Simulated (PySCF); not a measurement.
Gas-phase reaction: 2 AlCH₃ + 3 C₂HF ⇌ AlF₃ + 5 C + Al(CH₃)₃

Energies from PySCF, thermal terms from the rigid-rotor harmonic-oscillator model, ideal gas at 1 bar. † marks an energy on the PBE0/def2-TZVP geometry and frequencies; other levels use their own. MP2 and CCSD(T) freeze the core. Open shells (unrestricted): C (multiplicity 3); the rest are closed-shell singlets. Spin-orbit splitting is ignored; it lowers the true energy and changes the entropy of C. AlCH₃: computed as isolated molecules; such fragments, hydroxides, amides, oligomers or adducts are transient or little studied in the gas. MP2 isn't extrapolated to the basis-set limit. CCSD(T) isn't extrapolated to the basis-set limit.

| level | ΔH°(298 K), kJ |
|---|---|
| CCSD(T)/def2-SVP† | 1597 |
| MP2/def2-SVP† | … |
| PBE/def2-SVP | 1993 |
| PBE0/def2-QZVP† | … |
| LDA/def2-TZVP† | 2234 |
| ωB97M-V/def2-TZVP† | … |

Complete the blanks.


- MP2/def2-SVP†, ΔH°(298 K), kJ: 1672
- PBE0/def2-QZVP†, ΔH°(298 K), kJ: 1726
- ωB97M-V/def2-TZVP†, ΔH°(298 K), kJ: 1677
